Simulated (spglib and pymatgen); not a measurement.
Space group Pnma (No. 62); a = 6.9582 Å, b = 14.3077 Å, c = 7.5151 Å, α = 90.00°, β = 90.00°, γ = 90.00°

```json
[
 {"atom": "Li", "site": "4c", "symmetry": ".m.", "x": "0.1625", "y": "0.2500", "z": "0.5220"},
 {"atom": "Lu", "site": "8d", "symmetry": "1", "x": "0.3299", "y": "0.1275", "z": "0.1752"},
 {"atom": "Lu", "site": "8d", "symmetry": "1", "x": "0.0143", "y": "0.5972", "z": "0.1869"},
 {"atom": "Ge", "site": "4c", "symmetry": ".m.", "x": "0.0184", "y": "0.2500", "z": "0.0896"},
 {"atom": "Ge", "site": "4c", "symmetry": ".m.", "x": "0.2145", "y": "0.7500", "z": "0.3624"},
 {"atom": "Ge", "site": "8d", "symmetry": "1", "x": "0.1706", "y": "0.0366", "z": "0.4655"}
]
```

Which lines does a powder of this crystal give with Cu Kα radiation (λ = 1.54184 Å)?

Simulated powder pattern, Cu Kα, λ = 1.54184 Å (kinematic, ideal powder, no thermal factors, no anomalous dispersion; the 30 strongest lines at most, above 1 %, up to 2θ = 90°):

```
2θ (°)  d (Å)  I/Imax (%)    hkl
------  -----  ----------  -----
18.45   4.809          21  (111)
23.68   3.758          19  (002)
24.89   3.577          27  (040)
26.36   3.381          18  (210)
27.69   3.221          16  (112)
28.96   3.083          26  (211)
32.96   2.717          76  (132)
33.51   2.674          12  (051)
34.06   2.633         100  (231)
34.62   2.591          44  (042)
35.73   2.513          12  (212)
35.98   2.496         9.6  (151)
37.03   2.428          38  (142)
37.40   2.404          11  (222)
37.72   2.385          11  (060)
38.01   2.367          20  (241)
38.72   2.326          22  (113)
40.06   2.251          11  (232)
40.71   2.216          32  (301)
40.83   2.210          12  (250)
47.94   1.898         9.1  (171)
50.30   1.814         9.6  (104)
50.74   1.799          16  (114)
53.87   1.702          18  (303)
54.09   1.695          13  (134)
57.73   1.597          13  (431)
59.43   1.555         9.2  (091)
60.22   1.537          28  (343)
60.45   1.532          12  (441)
69.26   1.357          13  (174)
```

Coordinates from mp-1211602 of the Materials Project (computed, not measured). By spglib and pymatgen, symprec 0.01 Å.
